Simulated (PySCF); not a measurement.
Gas-phase reaction: NH₃ = N + 3 H

Method: PySCF energies plus ideal-gas RRHO corrections (1 bar). 'Table' is the NASA 1993 thermochemical table (part measured, part estimated). † marks an energy on the PBE0/def2-TZVP geometry and frequencies; other levels use their own. 6-31G* has spherical d functions here. Open shells (unrestricted): N (multiplicity 4), H (multiplicity 2); the rest are closed-shell singlets. The harmonic model lacks anharmonicity and excited electronic states, which grow with temperature; levels with a mode under 35 cm⁻¹ are left out.

ΔH° and ΔS° at 298 K: table 1173 kJ, 305 J/K; BLYP/def2-TZVP† 1175 kJ, 305 J/K; HF/6-31G* 716 kJ, 305 J/K; M06-2X/def2-TZVP† 1153 kJ, 305 J/K.

Problem. With the heat capacities included, give log10 K at 500, 600, 800, 1200, 2500 K for each.

Solution. 
```json
[
 {"T (K)": "500", "table": "-106.3", "BLYP/def2-TZVP†": "-106.5", "HF/6-31G*": "-58.6", "M06-2X/def2-TZVP†": "-104.3"},
 {"T (K)": "600", "table": "-85.7", "BLYP/def2-TZVP†": "-85.9", "HF/6-31G*": "-45.9", "M06-2X/def2-TZVP†": "-84.0"},
 {"T (K)": "800", "table": "-59.8", "BLYP/def2-TZVP†": "-59.9", "HF/6-31G*": "-29.9", "M06-2X/def2-TZVP†": "-58.5"},
 {"T (K)": "1200", "table": "-33.8", "BLYP/def2-TZVP†": "-33.8", "HF/6-31G*": "-13.8", "M06-2X/def2-TZVP†": "-32.9"},
 {"T (K)": "2500", "table": "-6.3", "BLYP/def2-TZVP†": "-6.3", "HF/6-31G*": "3.4", "M06-2X/def2-TZVP†": "-5.8"}
]
```
Ten kJ in ΔG° is worth 1.04 decades in K at 500 K and 0.21 at 2500 K. Holding ΔH° and ΔS° at their 298 K values would give -8.6 (table), -8.6 (BLYP/def2-TZVP†), 1.0 (HF/6-31G*) at 2500 K.
